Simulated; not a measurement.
Input and output of a self-consistent single point for La2ZnRhO6 (P1, 20 atoms in the cell) (unnamed code)

Method: LDA (PW92), default PAW files made with PBE (plane waves; the unnamed code).

This input was run:

Input for the unnamed code:
```yaml
# La2ZnRhO6
crystal:
  lattice:
    - [5.584000, 0.000000, 0.000000]
    - [0.000000, 5.659000, 0.000000]
    - [-5.584000, 0.000000, 7.914000]
  atoms:
    - { symbol: O, position_ang: [1.147668, 4.486042, 0.349079] }
    - { symbol: O, position_ang: [1.622275, 1.599256, 3.619515] }
    - { symbol: O, position_ang: [-1.145401, 1.197156, 7.533701] }
    - { symbol: O, position_ang: [-1.691500, 4.058799, 4.342562] }
    - { symbol: O, position_ang: [1.717303, 1.663112, 0.291947] }
    - { symbol: O, position_ang: [1.116912, 4.454120, 3.657922] }
    - { symbol: O, position_ang: [-1.602826, 4.009928, 7.598857] }
    - { symbol: O, position_ang: [-1.144714, 1.108638, 4.246328] }
    - { symbol: Zn, position_ang: [2.747339, -0.087092, 0.007170] }
    - { symbol: Zn, position_ang: [0.043192, 2.867268, 3.945303] }
    - { symbol: La, position_ang: [-2.709307, 2.576809, 6.020116] }
    - { symbol: La, position_ang: [-0.040372, 5.453137, 5.906685] }
    - { symbol: La, position_ang: [2.714941, 3.061219, 1.935567] }
    - { symbol: La, position_ang: [0.037541, 0.227554, 1.979893] }
    - { symbol: Rh, position_ang: [-0.029573, 2.815471, 0.046376] }
    - { symbol: Rh, position_ang: [-2.688908, 0.026473, 3.962571] }
    - { symbol: O, position_ang: [-3.310888, 0.169300, 5.910666] }
    - { symbol: O, position_ang: [0.544585, 2.956126, 5.947474] }
    - { symbol: O, position_ang: [3.197365, 5.577369, 1.969462] }
    - { symbol: O, position_ang: [-0.525628, 2.710316, 1.954805] }
kpoints:
  mp_grid: { grid: [5, 4, 3] }
hamiltonian:
  xc: lda
  pseudopotentials: { kind: paw }
scf:
  occupations: { method: cold, width: 0.0037 Ry }
output:
  forces: true
  eigenvalues: true
  stress: true
```

Log, with long lists cut:

```
WARN basis.ecutwfc = 420 eV, the default
WARN dft: RAYON_NUM_THREADS=1 ignored (pool sized by the plan → 1); use --threads N
Pseudopotentials: kind: paw
Pseudopotential: O, paw, valence charge 6
Pseudopotential: Zn, paw, valence charge 12
Pseudopotential: La, paw, valence charge 11
Pseudopotential: Rh, paw, valence charge 17
Crystal: 20 atoms, lattice volume = 250.081 Å³
Basis set: ecut = 420 eV, 4887 PW (Γ)
Bands: 107, of which v1, the nominal top of the filled ones, is band 87 counted from 1 (86 counted from 0)
Symmetry: 1 space group operations
Space group: P1 (ITA 1), of the structure as read, at distance tolerance 6.3e-5 Å
k-points: 31 of 60 (time reversal used)
PAW frozen core: O, regenerated for the run's functional, and the local potential with it
PAW frozen core: Zn, regenerated for the run's functional, and the local potential with it
PAW frozen core: La, regenerated for the run's functional, and the local potential with it
PAW frozen core: Rh, regenerated for the run's functional, and the local potential with it
Initial density: superposition of atomic densities (neutral atoms: chi_scale 0, normalization atom), corrected by the library's trained network
Initial wavefunctions: pseudopotential atomic-orbital guess
Eigensolver: davidson
Functional: x = slater, c = lda
SCF iter   1: F=—  HF=-50033.306223 eV  |F-HF|=—  |Δ(HF+E_count)|=         —  Δρ=2.26e-2  dr2=1.39e0  ethr=1.77e-3  ⟨swp⟩=5.0  Hψ=11381  notcnv=0  defer=5
all-band conjugate gradients solve this SCF's bands
preconditioner: auto → Kerker (q_TF=auto, 2.568 Å⁻¹)
SCF iter   2: F=—  HF=-50033.108020 eV  |F-HF|=—  |Δ(HF+E_count)|=   1.98e-1  S|Δr|=    0.00e0  Δρ=6.52e-3  dr2=1.07e-1  ethr=8.00e-4  ⟨swp⟩=2.0  Hψ=4838  notcnv=0  defer=465
SCF iter   3: F=—  HF=-50033.092000 eV  |F-HF|=—  |Δ(HF+E_count)|=   1.60e-2  S|Δr|=    0.00e0  Δρ=2.63e-3  dr2=2.50e-2  ethr=6.17e-5  ⟨swp⟩=2.3  Hψ=5338  notcnv=0  defer=465
SCF iter   4: F=—  HF=-50033.089076 eV  |F-HF|=—  |Δ(HF+E_count)|=   2.92e-3  S|Δr|=    0.00e0  Δρ=1.07e-3  dr2=2.77e-3  ethr=1.44e-5  ⟨swp⟩=1.4  Hψ=2937  notcnv=0  defer=465
SCF iter   5: F=—  HF=-50033.088608 eV  |F-HF|=—  |Δ(HF+E_count)|=   4.69e-4  S|Δr|=    0.00e0  Δρ=3.89e-4  dr2=1.19e-3  ethr=1.59e-6  ⟨swp⟩=2.1  Hψ=4418  notcnv=0  defer=465
SCF iter   6: F=—  HF=-50033.088489 eV  |F-HF|=—  |Δ(HF+E_count)|=   1.19e-4  S|Δr|=    0.00e0  Δρ=1.91e-4  dr2=2.33e-4  ethr=6.82e-7  ⟨swp⟩=2.0  Hψ=3187  notcnv=0  defer=465
SCF iter   7: F=—  HF=-50033.088449 eV  |F-HF|=—  |Δ(HF+E_count)|=   3.96e-5  S|Δr|=    0.00e0  Δρ=1.11e-4  dr2=5.85e-5  ethr=1.34e-7  ⟨swp⟩=2.0  Hψ=4262  notcnv=0  defer=465
SCF iter   8: F=—  HF=-50033.088416 eV  |F-HF|=—  |Δ(HF+E_count)|=   3.35e-5  S|Δr|=    0.00e0  Δρ=4.60e-5  dr2=1.90e-5  ethr=3.36e-8  ⟨swp⟩=2.0  Hψ=4817  notcnv=0  defer=465
SCF iter   9: F=—  HF=-50033.088412 eV  |F-HF|=—  |Δ(HF+E_count)|=   3.55e-6  S|Δr|=    0.00e0  Δρ=3.23e-5  dr2=5.98e-6  ethr=1.09e-8  ⟨swp⟩=2.0  Hψ=5245  notcnv=0  defer=465
SCF iter  10: F=—  HF=-50033.088412 eV  |F-HF|=—  |Δ(HF+E_count)|=   6.61e-7  S|Δr|=    0.00e0  Δρ=1.44e-5  dr2=7.54e-7  ethr=3.44e-9  ⟨swp⟩=2.4  Hψ=4623  notcnv=0  defer=465
SCF iter  11: F=—  HF=-50033.088411 eV  |F-HF|=—  |Δ(HF+E_count)|=   1.17e-7  S|Δr|=    0.00e0  Δρ=8.62e-6  dr2=1.57e-7  ethr=4.33e-10  ⟨swp⟩=2.5  Hψ=5310  notcnv=0  defer=465
SCF iter  12: F=-50033.088411 eV  HF=-50033.088411 eV  |F-HF|=2.67e-8  |Δ(HF+E_count)|=   2.49e-8  S|Δr|=    0.00e0  Δρ=3.87e-6  dr2=3.52e-8  ethr=5.75e-11  ⟨swp⟩=14.8  Hψ=17369  notcnv=0
SCF 1 converged in 12 iterations: F = -50033.088411 eV  dr2 = 3.52e-8
SCF converged after 12 iterations
Stability not checked (fill_not_monotonic)
Free energy (F): -50033.088411 eV
Harris-Foulkes:  -50033.088411 eV  (|F-HF|=2.67e-8)
Internal energy: -50033.092740 eV  (E = F + TS)
E sigma→0 (E₀):  -50033.089854 eV
Entropy (-TS):   0.004329 eV (0.216 meV/atom)
Fermi energy:    11.636787 eV
--- Per-component energies (eV) ---
  E_band       = -211.757797
  E_kinetic    = 4255.800331
  E_local      = -12775.009591  (includes V_loc(G=0)·N_el)
  E_nonlocal   = 2962.443860
  E_hartree    = 4890.090072
  E_xc         = -2133.752302
  E_vxc        = -2369.508557  (∫ρ·V_xc dr)
  E_paw        = -33187.970547  (= ΣΔE_a)
  E_vpaw       = -2065.691936  (= ΣTr[D̂ρ^β])
  E_aug_tail   = 0.030509  (compensation charges beyond the density's cutoff)
  E_ewald      = -14051.538244
  E_core_change = 6.813170  (= ΣΔE_core)
  E_smearing   = 0.004329  (= −TS)
  E_closure    = 0.000000  (closes the sum)
  Σ components = -50033.088411   (vs F -50033.088411, Δ=0.00e0)
--- Forces (eV/Å), atoms counted from 1 ---
  atom   1  O     -0.88732142    -0.84188265     0.32329745
  atom   2  O      0.78740547    -0.34392121    -0.38682316
  atom   3  O      0.37354452     0.26349513     0.15894799
  atom   4  O      0.37755919    -0.26485902     0.11977605
  atom   5  O     -1.15082318     0.70452265     0.35115155
  atom   6  O      1.07244481     1.28879914    -0.56667271
  atom   7  O      0.11118552    -0.35281212    -0.02350052
  atom   8  O      0.59945490     0.69594503     0.17551123
  atom   9  Zn     0.31983538     0.71060799    -0.41539915
  atom  10  Zn    -0.20012225    -0.27187440     0.27345994
  atom  11  La    -0.38358581    -0.21710709    -0.33429240
  atom  12  La     0.38447317    -0.62454462     0.18085113
  atom  13  La    -0.27844247     0.12417870     0.48511750
  atom  14  La     0.22308975     0.12802225     0.10822653
  atom  15  Rh     1.47133910     0.16117630    -1.58255828
  atom  16  Rh    -3.67989382    -0.74684579    -0.31758418
  atom  17  O      0.84012047    -0.06957783    -0.50793062
  atom  18  O     -0.72884818     0.04442653     1.01726714
  atom  19  O      0.67428108    -0.21526043     0.88652808
  atom  20  O      0.07429721    -0.17249037     0.05465336
  max |Σ_I F_I| component: 2.69e-5 eV/Å
--- Stress (GPa, compression-positive) ---
       -8.812561       0.275900       0.441284
        0.275901      -8.647503       0.036125
        0.441283       0.036124      -9.511246
  P = ⅓ Tr σ = -8.9904 GPa (-89.904 kbar)
  The stress holds the Pulay correction. Without it, at fixed plane waves, as pw.x and ABINIT print it: P = -9.8232 GPa
--- Band table (eV; the first three rows and the last of 31) ---
  k-point 0: bands = ["-67.4542", "-67.1984", "-35.4634", "-35.4046", "-35.3124", "-35.2062", "-35.1238", "-35.0789", "-19.2842", "-19.1530", "-19.1118", "-18.9929", "-6.9340", "-6.4419", "-6.2525", "-6.1845", "-6.1302", "-5.9752", "-5.6850", [...]
  k-point 1: bands = ["-67.4542", "-67.1984", "-35.4634", "-35.4046", "-35.3124", "-35.2062", "-35.1238", "-35.0789", "-19.2805", "-19.1510", "-19.1155", "-18.9953", "-6.7944", "-6.4939", "-6.2812", "-6.2042", "-6.1423", "-5.9769", "-5.7043", [...]
  k-point 2: bands = ["-67.4542", "-67.1984", "-35.4634", "-35.4046", "-35.3124", "-35.2062", "-35.1238", "-35.0789", "-19.2711", "-19.1646", "-19.0975", "-19.0071", "-6.8059", "-6.4958", "-6.4269", "-6.1315", "-6.0656", "-5.9501", "-5.7626", [...]
  k-point 30: bands = ["-67.4542", "-67.1984", "-35.4634", "-35.4046", "-35.3124", "-35.2062", "-35.1238", "-35.0789", "-19.2549", "-19.1768", "-19.0778", "-19.0246", "-6.8578", "-6.7841", "-6.4807", "-6.1527", "-6.1148", "-6.0954", "-5.7691", [...]
```

The run converged in 12 iterations.

The starting cell comes from a database of published, mostly measured structures (it also holds non-ambient and calculated ones), without a prior relaxation at this level. Its atoms were displaced at random from the sites of space group no. 14. Spin polarisation is off. With a pressure of about -9 GPa the cell is away from its equilibrium volume at this level. Forces in this geometry exceed 1 eV/Å. The unnamed code's pressure includes its estimate of the finite-basis (Pulay) stress. Without the estimate this run gives -9.82 GPa.

Cost on one core of a shared machine: roughly 2 min.
